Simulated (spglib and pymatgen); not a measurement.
Space group Cccm (No. 66); a = 6.7713 Å, b = 11.7897 Å, c = 11.8516 Å, α = 90.00°, β = 90.00°, γ = 90.00°

```csv
atom,site,symmetry,x,y,z
Sr,4b,222,0.0000,0.5000,0.2500
Ga,8l,..m,0.0012,0.2413,0.0000
Te,8l,..m,0.2357,0.5786,0.0000
Te,8k,..2,0.2500,0.2500,0.1718
```

Task: Which reflections appear in the electron diffraction pattern down [112]?

Result: one of each Friedel pair, out to 0.62 1/Å (kinematic intensities, thin crystal, no double diffraction; above 0.5 % of the strongest):

```csv
hkl,g (1/Å),d (Å),I (%)
1 -1 0,0.170,5.872,15
1 -3 1,0.306,3.267,68
1 3 -2,0.339,2.948,2.4
2 -2 0,0.341,2.936,2.0
0 4 -2,0.379,2.639,14
2 2 -2,0.380,2.631,100
1 -5 2,0.480,2.084,5.8
3 1 -2,0.482,2.076,6.5
3 -3 0,0.511,1.957,2.9
1 5 -3,0.516,1.940,36
2 -6 2,0.612,1.634,2.8
4 0 -2,0.614,1.628,3.4
4 -2 -1,0.620,1.612,0.8
```

Structure: Materials Project mp-6987, relaxed with DFT. Worked out with spglib and pymatgen to 0.01 Å.
